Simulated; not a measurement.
## 1T-TiSeTe monolayer in a perpendicular field

Aim: how the 1T-TiSeTe monolayer screens a field along its normal, and what the field does to its bands. A positive field points along +c.

Calculated with an electronic-structure code; plane-wave DFT, PBE-D3(BJ), built-in PAW (set soft_1); PAW set soft_1.

### Step 1. The starting structure

The cell holds 3 atoms: 1 Te, 1 Ti and 1 Se. Its edges and angles: a = 3.645 Å, b = 3.645 Å, c = 38.034 Å, α = 90.0°, β = 90.0°, γ = 120.0°. Vacuum lies along c.

### Step 2. Relaxing the slab

The starting cell is a guess, so the in-plane lattice and the atoms are relaxed first, with the slab cut off from its images along the normal.

Input file input.yaml:

```yaml
crystal:
  lattice:
    - [3.645, 0.0, 0.0]
    - [-1.8225, 3.1566625968, 0.0]
    - [0.0, 0.0, 38.0340096714]
  atoms:
    - { symbol: Te, position: [0.6666666667, 0.3333333333, 0.4535414527] }
    - { symbol: Ti, position: [0.0, 0.0, 0.5036826916] }
    - { symbol: Se, position: [0.3333333333, 0.6666666667, 0.5464585473] }
  periodic: [true, true, false]
kpoints:
  mp_grid: { grid: [12, 12, 1] }
hamiltonian:
  xc: pbe
  dispersion: d3bj
  pseudopotentials: { kind: paw, paw: { folder: soft_1 } }
scf:
  occupations: { method: fermi_dirac, width: 0.05 }
  convergence: { dr2_threshold: 1.0e-09 }
relax:
  f_tol: 0.004
  max_steps: 90
  cell: {}
output:
  write_potential: true
  write_density: true
  volumetric_format: npy
```

On the command line:

```console
$ dft run input.yaml --threads 2 --pin off --max-ram 3072MiB --backend cpu --events-out ev --progress --plain --runs-dir out
```

Numbers of over 12 decimals in the logs are rounded to 6 here.

The log of the run:

```text
Warning: relax.cell: scf.convergence.dr2_threshold = 1e-9 eV is looser than the 1.63782799269e-10 eV advised for a relaxation that steers and ends on the stress (1e-10 eV for each atom of the cell: 3, times the square of relax.cell.stress_2d_tol = 0.05 N/m over 13.5 Å (the atoms' height at the walk's start and 5 Å past either face), 3.694e-2 GPa, over a crystal's default 0.05). What an SCF threshold leaves in a stress goes as its square root, and in the free energy as the threshold itself, and one threshold admits the most on a small cell: [figures from the program's tests cut] Set scf.convergence.dr2_threshold to 1.63782799269e-10 eV or tighter. [rest of the remark cut]
Engine: dft, aarch64-unknown-linux-gnu
Pseudopotentials: kind: paw
Pseudopotential: Te, paw, valence charge 16, recommended cutoff 420 eV (normal), soft_1/Te.paw
Pseudopotential: Ti, paw, valence charge 12, recommended cutoff 420 eV (normal), soft_1/Ti.paw
Pseudopotential: Se, paw, valence charge 16, recommended cutoff 420 eV (normal), soft_1/Se.paw
Functional definition: PBE
  parameter kappa = 0.804
  parameter beta = 0.066725
  exchange = pbe_x(kappa = kappa, mu = beta*pi^2/3)
  correlation = pbe_c(beta = beta)
Crystal: 3 atoms, lattice volume = 437.621 Å³
Basis set: ecut = 420 eV, 8407 PW (Γ), exchange–correlation on 50×50×512 points (8 copies of the dense FFT grid, shifted against one another)
Bands: 27, of which v1, the nominal top of the filled ones, is band 22 counted from 1 (21 counted from 0)
Symmetry: 6 space group operations
Space group: P3m1 (ITA 156), of the structure as read, at distance tolerance 7.6e-5 Å
k-points: 19 of 144 (time reversal used)
Non-local potential: Te, projectors of the file, l = 0: 2, l = 1: 2, l = 2: 2, l = 3: 1
Non-local potential: Ti, projectors of the file, l = 0: 3, l = 1: 2, l = 2: 3, l = 3: 1
Non-local potential: Se, projectors of the file, l = 0: 2, l = 1: 2, l = 2: 3, l = 3: 1
PAW form: soft (Blöchl's): semilocal exchange-correlation on the pseudo side does not see the compensation charge
PAW one-centre angular grid: Te, 590 points (default); XC on 64 Gauss nodes
PAW one-centre angular grid: Ti, 590 points (default); XC on 64 Gauss nodes
PAW one-centre angular grid: Se, 590 points (default); XC on 64 Gauss nodes
Initial density: superposition of atomic densities (neutral atoms: chi_scale 0, normalization atom)
Initial wavefunctions: pseudopotential atomic-orbital guess
Functional: x = pbe(κ = 0.804, μ = 0.219515), c = pbe(β = 0.066725)
SCF iter   1: F=—  HF=-14952.755208 eV  |F-HF|=—  |Δ(HF+E_count)|=         —  Δρ=1.57e-2  dr2=2.14e0  ethr=3.10e-3  ⟨swp⟩=15.2  Hψ=3429  notcnv=0
preconditioner: auto → LDOS  [metal: Δε(μ)=0.085 eV  Ē_g=6.672 eV  σ=0.050 eV  W_gap=0.39  n_scr=22 (ndim 8)  ℏωp=7.1 eV  f_vac=0.794  D(μ)=1.23/eV (n_scr^D=8)  β→1.0]
SCF iter   2: F=—  HF=-14952.960632 eV  |F-HF|=—  |Δ(HF+E_count)|=   2.05e-1  Δρ=1.17e-2  dr2=4.42e0  ethr=3.10e-3  ⟨swp⟩=4.7  Hψ=1465  notcnv=0
SCF iter   3: F=—  HF=-14952.354542 eV  |F-HF|=—  |Δ(HF+E_count)|=   6.06e-1  Δρ=2.85e-3  dr2=2.24e-1  ethr=3.10e-3  ⟨swp⟩=4.6  Hψ=1264  notcnv=0
SCF iter   4: F=—  HF=-14952.352743 eV  |F-HF|=—  |Δ(HF+E_count)|=   1.80e-3  Δρ=1.92e-3  dr2=2.07e-2  ethr=5.10e-4  ⟨swp⟩=3.1  Hψ=1031  notcnv=0
SCF iter   5: F=—  HF=-14952.348660 eV  |F-HF|=—  |Δ(HF+E_count)|=   4.08e-3  Δρ=4.91e-4  dr2=7.28e-4  ethr=4.70e-5  ⟨swp⟩=3.1  Hψ=983  notcnv=0
SCF iter   6: F=—  HF=-14952.348861 eV  |F-HF|=—  |Δ(HF+E_count)|=   2.01e-4  Δρ=1.52e-4  dr2=2.72e-4  ethr=1.65e-6  ⟨swp⟩=3.2  Hψ=1040  notcnv=0
SCF iter   7: F=—  HF=-14952.348831 eV  |F-HF|=—  |Δ(HF+E_count)|=   3.02e-5  Δρ=3.44e-5  dr2=8.08e-6  ethr=6.18e-7  ⟨swp⟩=2.7  Hψ=878  notcnv=0
SCF iter   8: F=—  HF=-14952.348888 eV  |F-HF|=—  |Δ(HF+E_count)|=   5.65e-5  Δρ=1.32e-5  dr2=1.80e-6  ethr=1.84e-8  ⟨swp⟩=3.4  Hψ=958  notcnv=0
SCF iter   9: F=—  HF=-14952.348950 eV  |F-HF|=—  |Δ(HF+E_count)|=   6.27e-5  Δρ=4.70e-6  dr2=6.87e-8  ethr=4.09e-9  ⟨swp⟩=2.5  Hψ=741  notcnv=0
SCF iter  10: F=—  HF=-14952.348951 eV  |F-HF|=—  |Δ(HF+E_count)|=   3.56e-7  Δρ=1.51e-6  dr2=1.17e-8  ethr=1.56e-10  ⟨swp⟩=3.3  Hψ=950  notcnv=0
SCF iter  11: F=-14952.348951 eV  HF=-14952.348951 eV  |F-HF|=6.45e-9  |Δ(HF+E_count)|=   5.35e-8  Δρ=3.50e-7  dr2=6.14e-10  ethr=2.27e-12  ⟨swp⟩=10.5  Hψ=4433  notcnv=0
SCF 1 converged in 11 iterations: F = -14952.348951 eV  dr2 = 6.14e-10
  greatest PAW one-centre occupation: 1.000 electrons in one spin orbital (limit 2), on the Se atom at site 2 (counted from 0), in its partial waves of l = 2
relax step   1: F+E_penalty+E_count = -14952.34895078 eV  Δ(F+E_penalty+E_count) = +0.000e0 eV  max|allowed force component| = 1.576e0 eV/Å  Δτ_max = 0.0000 Å  P = -3.495 N/m  Ω = 437.621 Å³  fix = [c, alpha, beta]  reactions: c -0.000 N/m  (11 SCF iters, accepted)
Crystal: 3 atoms, lattice volume = 433.213 Å³
Basis set: ecut = 420 eV, 8335 PW (Γ), exchange–correlation on 50×50×512 points (8 copies of the dense FFT grid, shifted against one another)
Initial density: handed on by an earlier stage of this run
Initial wavefunctions: those handed on with the density
iter 1 solved again at ethr=9.45e-4 eV; its pass at ethr=3.10e-3 eV (dr2=4.16e-1 eV) is discarded
SCF iter   1: F=—  HF=-14952.589927 eV  |F-HF|=—  |Δ(HF+E_count)|=         —  Δρ=6.25e-3  dr2=4.15e-1  ethr=9.45e-4  ⟨swp⟩=1.6  Hψ=3594  notcnv=0
preconditioner: auto → LDOS  [metal: Δε(μ)=0.046 eV  Ē_g=6.631 eV  σ=0.050 eV  W_gap=0.22  n_scr=22 (ndim 8)  ℏωp=7.1 eV  f_vac=0.809  D(μ)=1.38/eV (n_scr^D=8)  β→1.0]
SCF iter   2: F=—  HF=-14952.587996 eV  |F-HF|=—  |Δ(HF+E_count)|=   1.93e-3  Δρ=5.56e-3  dr2=4.87e-1  ethr=9.43e-4  ⟨swp⟩=3.5  Hψ=939  notcnv=0
SCF iter   3: F=—  HF=-14952.551006 eV  |F-HF|=—  |Δ(HF+E_count)|=   3.70e-2  Δρ=1.55e-3  dr2=8.74e-2  ethr=9.43e-4  ⟨swp⟩=3.4  Hψ=864  notcnv=0
SCF iter   4: F=—  HF=-14952.543629 eV  |F-HF|=—  |Δ(HF+E_count)|=   7.38e-3  Δρ=3.85e-4  dr2=1.00e-3  ethr=1.99e-4  ⟨swp⟩=2.4  Hψ=841  notcnv=0
SCF iter   5: F=—  HF=-14952.543754 eV  |F-HF|=—  |Δ(HF+E_count)|=   1.25e-4  Δρ=1.00e-4  dr2=6.70e-5  ethr=2.27e-6  ⟨swp⟩=4.0  Hψ=1191  notcnv=0
SCF iter   6: F=—  HF=-14952.543744 eV  |F-HF|=—  |Δ(HF+E_count)|=   1.05e-5  Δρ=4.14e-5  dr2=8.42e-6  ethr=1.52e-7  ⟨swp⟩=3.5  Hψ=1119  notcnv=0
SCF iter   7: F=—  HF=-14952.543749 eV  |F-HF|=—  |Δ(HF+E_count)|=   5.07e-6  Δρ=1.68e-5  dr2=1.34e-6  ethr=1.91e-8  ⟨swp⟩=3.7  Hψ=1105  notcnv=0
SCF iter   8: F=—  HF=-14952.543812 eV  |F-HF|=—  |Δ(HF+E_count)|=   6.26e-5  Δρ=4.35e-6  dr2=1.26e-7  ethr=3.05e-9  ⟨swp⟩=3.4  Hψ=925  notcnv=0
[...]
SCF iter   5: F=—  HF=-14952.559749 eV  |F-HF|=—  |Δ(HF+E_count)|=   1.48e-5  Δρ=2.82e-5  dr2=1.15e-5  ethr=9.16e-8  ⟨swp⟩=3.8  Hψ=1146  notcnv=0
SCF iter   6: F=—  HF=-14952.559751 eV  |F-HF|=—  |Δ(HF+E_count)|=   2.43e-6  Δρ=8.70e-6  dr2=3.58e-7  ethr=2.61e-8  ⟨swp⟩=1.9  Hψ=597  notcnv=0
SCF iter   7: F=—  HF=-14952.559814 eV  |F-HF|=—  |Δ(HF+E_count)|=   6.28e-5  Δρ=2.30e-6  dr2=3.16e-8  ethr=8.14e-10  ⟨swp⟩=3.2  Hψ=951  notcnv=0
SCF iter   8: F=—  HF=-14952.559814 eV  |F-HF|=—  |Δ(HF+E_count)|=   1.23e-7  Δρ=7.76e-7  dr2=5.67e-9  ethr=7.19e-11  ⟨swp⟩=3.9  Hψ=1105  notcnv=0
SCF iter   9: F=-14952.559814 eV  HF=-14952.559814 eV  |F-HF|=4.03e-9  |Δ(HF+E_count)|=   2.15e-8  Δρ=2.29e-7  dr2=2.58e-10  ethr=2.27e-12  ⟨swp⟩=10.5  Hψ=4072  notcnv=0
SCF 3 converged in 9 iterations: F = -14952.559814 eV  dr2 = 2.58e-10
relax step   3: F+E_penalty+E_count = -14952.55981421 eV  Δ(F+E_penalty+E_count) = -1.600e-2 eV  max|allowed force component| = 3.801e-2 eV/Å  Δτ_max = 0.0497 Å  P = -0.473 N/m  Ω = 428.969 Å³  energy of the carried Pulay correction = +2.176e-4 eV  fix = [c, alpha, beta]  reactions: c -0.000 N/m  (9 SCF iters, accepted)
[...]
relax step   4: F+E_penalty+E_count = -14952.56157131 eV  Δ(F+E_penalty+E_count) = -1.757e-3 eV  max|allowed force component| = 3.451e-2 eV/Å  Δτ_max = 0.0069 Å  P = -0.179 N/m  Ω = 425.332 Å³  energy of the carried Pulay correction = +3.104e-4 eV  fix = [c, alpha, beta]  reactions: c -0.000 N/m  (9 SCF iters, accepted)
[...]
relax step   5: F+E_penalty+E_count = -14952.56186578 eV  Δ(F+E_penalty+E_count) = -2.945e-4 eV  max|allowed force component| = 5.913e-3 eV/Å  Δτ_max = 0.0019 Å  P = -0.009 N/m  Ω = 423.802 Å³  energy of the carried Pulay correction = +3.497e-4 eV  fix = [c, alpha, beta]  reactions: c -0.000 N/m  (7 SCF iters, accepted)
[...]
relax step   6: F+E_penalty+E_count = -14952.56187223 eV  Δ(F+E_penalty+E_count) = -6.449e-6 eV  max|allowed force component| = 1.608e-4 eV/Å  Δτ_max = 0.0006 Å  P = -0.001 N/m  Ω = 423.669 Å³  energy of the carried Pulay correction = +3.531e-4 eV  fix = [c, alpha, beta]  reactions: c -0.000 N/m  (5 SCF iters, accepted)
Basis set: ecut = 420 eV, 8113 PW (Γ), exchange–correlation on 48×48×512 points (8 copies of the dense FFT grid, shifted against one another)
Initial wavefunctions: pseudopotential atomic-orbital guess (no wavefunctions were taken with the density)
iter 1 solved again at ethr=1.77e-6 eV; its pass at ethr=3.10e-3 eV (dr2=7.78e-4 eV) is discarded
SCF iter   1: F=—  HF=-14952.561385 eV  |F-HF|=—  |Δ(HF+E_count)|=         —  Δρ=1.58e-5  dr2=3.18e-7  ethr=1.77e-6  ⟨swp⟩=5.7  Hψ=5125  notcnv=0
eigensolver tolerance schedule: the retry pair's looser diagonalisation over-reported the residual by 2448.27 of it (diagonalisation noise at an unbounded share of the residual, at the tolerance the schedule requests for it); recorded, not acted on — ethr = c·dr2/N_el stays at c = 1.0e-1
SCF iter   2: F=—  HF=-14952.561447 eV  |F-HF|=—  |Δ(HF+E_count)|=   6.28e-5  Δρ=1.39e-5  dr2=9.10e-7  ethr=7.22e-10  ⟨swp⟩=5.1  Hψ=1591  notcnv=0
SCF iter   3: F=—  HF=-14952.561447 eV  |F-HF|=—  |Δ(HF+E_count)|=   3.03e-7  Δρ=2.24e-6  dr2=7.57e-8  ethr=7.22e-10  ⟨swp⟩=3.0  Hψ=1030  notcnv=0
SCF iter   4: F=—  HF=-14952.561447 eV  |F-HF|=—  |Δ(HF+E_count)|=   6.59e-8  Δρ=1.59e-6  dr2=1.07e-7  ethr=1.72e-10  ⟨swp⟩=3.0  Hψ=969  notcnv=0
SCF iter   5: F=—  HF=-14952.561447 eV  |F-HF|=—  |Δ(HF+E_count)|=   6.08e-9  Δρ=5.28e-7  dr2=5.78e-9  ethr=1.72e-10  ⟨swp⟩=2.1  Hψ=614  notcnv=0
SCF iter   6: F=-14952.561447 eV  HF=-14952.561447 eV  |F-HF|=1.44e-9  |Δ(HF+E_count)|=   3.12e-9  Δρ=1.21e-7  dr2=2.86e-10  ethr=2.27e-12  ⟨swp⟩=14.4  Hψ=4624  notcnv=0
SCF 7 converged in 6 iterations: F = -14952.561447 eV  dr2 = 2.86e-10
relax step   7: F+E_penalty+E_count = -14952.56144725 eV  Δ(F+E_penalty+E_count) = +4.250e-4 eV  max|allowed force component| = 2.977e-4 eV/Å  Δτ_max = 0.0000 Å  P = +0.003 N/m  Ω = 423.669 Å³  fix = [c, alpha, beta]  reactions: c +0.000 N/m  stress off target by 2.71e-3 N/m on what of the cell is left free  SCF on the basis re-selected at this cell (its energy is not comparable with the rows above)  (6 SCF iters)
basis re-selected at this cell: Δ(F+E_penalty+E_count) = +4.250e-4 eV, ΔP = +0.004 N/m vs the last step (what re-selecting the basis moved, of the pressure what is left beyond the Pulay correction that the steps carried, after the strain that the cell walked since its last selection, with what the two solves' SCF thresholds leave and, on support functions, any second-order correction that the steps lacked; it is no measure of the basis error at this ecutwfc). The dense FFT grid was sized anew with the basis: this SCF ran on 24×24×256 points, the steps before it on 25×25×256, so part of this shift can come from that change (see relax.cell in the input reference). [rest of the remark cut]
WARN: The output density's exchange-correlation potential varies sharply where the density is thin. Do not read a vacuum level from v_tot or v_xc, or from such a field of the output density. On a cell that repeats whose density bears no net charge and no dipole along the vacuum's axis use v_es (v_loc + v_h of the components); under efield.dipole_correction with no amplitude use v_es + v_field, which holds any externa [...]
SCF converged after 6 iterations
Free energy (F): -14952.561447 eV
Harris-Foulkes:  -14952.561447 eV  (|F-HF|=1.44e-9)
Internal energy: -14952.551693 eV  (E = F + TS)
E sigma→0 (E₀):  -14952.556570 eV
Entropy (-TS):   -0.009755 eV (-3.252 meV/atom)
Fermi energy:    -4.872387 eV
--- Per-component energies (eV) ---
  E_band       = -1451.068783
  E_kinetic    = 563.355942
  E_local      = -127559.944251  (includes V_loc(G=0)·N_el)
  E_nonlocal   = -228.066042
  E_hartree    = 63434.588522
  E_xc         = -324.156847
  E_vxc        = -338.310766  (∫ρ·V_xc dr)
  E_paw        = -7843.177811  (= ΣΔE_a)
  E_vpaw       = -757.279047  (= ΣTr[D̂ρ^β])
  E_aug_tail   = -0.000360  (compensation charges beyond the density's cutoff)
  E_ewald      = 57005.847574
  E_disp       = -0.998419  (pairwise vdW)
  E_smearing   = -0.009755  (= −TS)
  E_closure    = -0.000000  (closes the sum)
  Σ components = -14952.561447   (vs F -14952.561447, Δ=0.00e0)
--- Forces (eV/Å), atoms counted from 1 ---
  atom   1  Te    -0.00000000     0.00000000    -0.00029717
  atom   2  Ti     0.00000000     0.00000000     0.00015440
  atom   3  Se     0.00000000     0.00000000     0.00014426
  max |Σ_I F_I| component: 1.48e-6 eV/Å
--- 2D stress c σ (N/m, compression-positive) ---
        0.002706       0.000000       0.000000
       -0.000000       0.002706      -0.000000
        0.000000      -0.000000       0.000000
  P = ½ c Tr σ = 0.0027 N/m
--- Band table (eV; the first three rows and the last of 19) ---
  k-point 0: bands = [... 18 lower, -7.0005, -6.7401, -4.4501, -4.4501, -4.1160, -3.7563, -3.7563, -1.3385, ... 1 higher]
  k-point 1: bands = [... 18 lower, -6.9927, -6.4487, -4.9298, -4.6876, -4.2775, -3.6164, -3.5748, -1.8082, ... 1 higher]
  k-point 2: bands = [... 18 lower, -6.9857, -6.3345, -5.9854, -5.0552, -4.4122, -3.5426, -3.3851, -2.3889, ... 1 higher]
  k-point 18: bands = [... 18 lower, -8.8428, -7.8442, -7.2405, -7.0226, -3.7471, -3.6833, -3.6413, -2.4361, ... 1 higher]
  the weakly bound empty levels are not read free of the cell's end (no_gap_told)
--- Relaxed structure (6 steps of the walk, 6 accepted, 1 SCFs on fresh bases) ---
  F+E_penalty+E_count = -14952.56144725 eV   max|allowed force component| = 2.977e-4 eV/Å   (the final SCF, on the basis selected at the relaxed cell)
  cell:  # Å, volume = 423.6687 Å³
    - [3.586425, 0, 0]
    - [-1.793213, 3.105935, 0]
    - [0, 0, 38.0340096714]
  atoms:
    - { symbol: Te, position: [0.666667, 0.333333, 0.455875] }
    - { symbol: Ti, position: [1.9462748559686863e-18, 0, 0.504943] }
    - { symbol: Se, position: [0.333333, 0.666667, 0.542865] }
```

It took 82 s on 2 threads of Arm Neoverse V1, shared host; peak memory 0.7 GiB; 2.7 min of CPU time.

Step by step:

```tsv
step	energy less that of the first step (eV)	largest force component (eV/Å)	volume (Å³)
1	0.0000	1.5763	437.62
2	-0.1949	0.4142	433.21
3	-0.2109	0.0380	428.97
4	-0.2126	0.0345	425.33
5	-0.2129	0.0059	423.80
6	-0.2129	0.0002	423.67
7*	-0.2125	0.0003	423.67
```

Relaxation steps marked * repeat the geometry before them on a plane-wave basis chosen anew for their cell, so energy and pressure can jump there.

Forces are held to the 6 operations that the run works with; a distortion that breaks them can't arise in this run.

```tsv
cell as run	before	after	change
a (Å)	3.645	3.586	-1.6 %
b (Å)	3.645	3.586	-1.6 %
```

The atoms that moved most (Å, along periodic axes as changes of fractional coordinates times the final cell, across vacuum about the mean position):

```tsv
atom	dx	dy	dz	length
Se3	0.000	0.000	-0.137	0.137
Te1	0.000	0.000	0.089	0.089
Ti2	0.000	0.000	0.048	0.048
```

Final coordinates:

```cif
data_structure
_symmetry_space_group_name_H-M 'P 1'
_symmetry_Int_Tables_number 1
_cell_length_a 3.5864
_cell_length_b 3.5864
_cell_length_c 38.0340
_cell_angle_alpha 90.000
_cell_angle_beta 90.000
_cell_angle_gamma 120.000
_cell_volume 423.67
loop_
_atom_site_label
_atom_site_type_symbol
_atom_site_fract_x
_atom_site_fract_y
_atom_site_fract_z
_atom_site_occupancy
Te1 Te 0.66667 0.33333 0.45588 1
Ti2 Ti 0.00000 0.00000 0.50494 1
Se3 Se 0.33333 0.66667 0.54286 1
```

This step gave:

* energy at zero smearing: -14952.5566 eV

The lattice constant a goes from 3.645 to 3.586 Å.

(Continued in part 2 of 2.)

[Logs are printed without paths, hosts, clocks, repeated set-up lines and the standing remarks that a program may print on its own settings, such as how far it seeks lower states.]

[Hosts, paths, dates, database ids (printed as entryN), source tags and the programs' standing remarks are cut or masked in the printed files.]

[Maps of the electrostatic potential energy from the program leave out the sawtooth potential of an applied field or a dipole correction, so their vacuum need not be flat; planar profiles and work functions include it.]
